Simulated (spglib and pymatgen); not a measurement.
```yaml
crystal:
  lattice:
    - [4.69889, 0.00000, 0.00000]
    - [0.00000, 4.69889, 0.00000]
    - [0.00000, 0.00000, 4.69889]
  atoms:
    - { symbol: V, position: [0.00000, 0.50000, 0.74568] }
    - { symbol: V, position: [0.00000, 0.50000, 0.25432] }
    - { symbol: V, position: [0.74568, 0.00000, 0.50000] }
    - { symbol: V, position: [0.25432, 0.00000, 0.50000] }
    - { symbol: V, position: [0.50000, 0.74568, 0.00000] }
    - { symbol: V, position: [0.50000, 0.25432, 0.00000] }
    - { symbol: Co, position: [0.50000, 0.50000, 0.50000] }
    - { symbol: Ir, position: [0.00000, 0.00000, 0.00000] }
```

**Question.** Give the reciprocal lattice vectors (with 2π) and the volume of the Brillouin zone.

**Answer.** rows in 1/Å:
```
1.3372  0.0000  0.0000
0.0000  1.3372  0.0000
0.0000  0.0000  1.3372
```

Zone volume 2.391 Å⁻³.

**Question.** How many irreducible k-points remain of a Γ-centred 9×9×9 mesh, with time reversal?

**Answer.** 45 of 729.

Coordinates from mp-1216460 of the Materials Project (computed, not measured). By spglib and pymatgen, symprec 0.01 Å.
